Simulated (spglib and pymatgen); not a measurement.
ErMgPd in P-62m

Space group P-62m (No. 189); a = 7.3334 Å, b = 7.3334 Å, c = 4.0621 Å, α = 90.00°, β = 90.00°, γ = 120.00°

```
atom  site  symmetry       x       y       z
----  ----  --------  ------  ------  ------
Er      3g       m2m  0.4116  0.4116  0.5000
Mg      3f       m2m  0.0000  0.2440  0.0000
Pd      2c      -6..  0.3333  0.6667  0.0000
Pd      1b      -62m  0.0000  0.0000  0.5000
```

Q: Expand the sites to the full conventional cell.

A: 9 atoms, in fractional coordinates:

```tsv
atom	x	y	z
Er	0.0000	0.5884	0.5000
Er	0.4116	0.4116	0.5000
Er	0.5884	0.0000	0.5000
Mg	0.0000	0.2440	0.0000
Mg	0.2440	0.0000	0.0000
Mg	0.7560	0.7560	0.0000
Pd	0.3333	0.6667	0.0000
Pd	0.6667	0.3333	0.0000
Pd	0.0000	0.0000	0.5000
```

Structure: Materials Project mp-1079435, relaxed with DFT. Worked out with spglib and pymatgen to 0.01 Å.
